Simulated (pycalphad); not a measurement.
Source of the numbers: pycalphad with the COST 507 light-alloy database (1999); pressure 1 atm. The data set is of 1999 and partly superseded. Amounts are mole fractions of atoms.

Q: Give the equilibrium state of Cr-78.7Zn (at.%) at 850 K.

A: LIQUID, fraction 0.793, with 99.22 Zn at.%; BCC_A2, fraction 0.207, with <0.01 Zn at.%.

Q: Give the equilibrium state of Cr-78.7Zn (at.%) at 530 K.

A: 
```
T = 530.00 K, P = 101325 Pa, N = 1 mol of atoms
G = -22494 J/mol, H = 5477 J/mol, S = 52.78 J/(mol K)  (SER reference)
chemical potentials (J/mol): Cr -14277, Zn -24718
phase             fraction      x(Cr)      x(Zn)
CRZN13              0.8475     0.0714     0.9286
BCC_A2              0.1525     1.0000   3.93e-05
```

Database names, with the compositions (at.%) that they take in these runs: CRZN13: Zn 93 Cr 7. BCC_A2 is bcc.
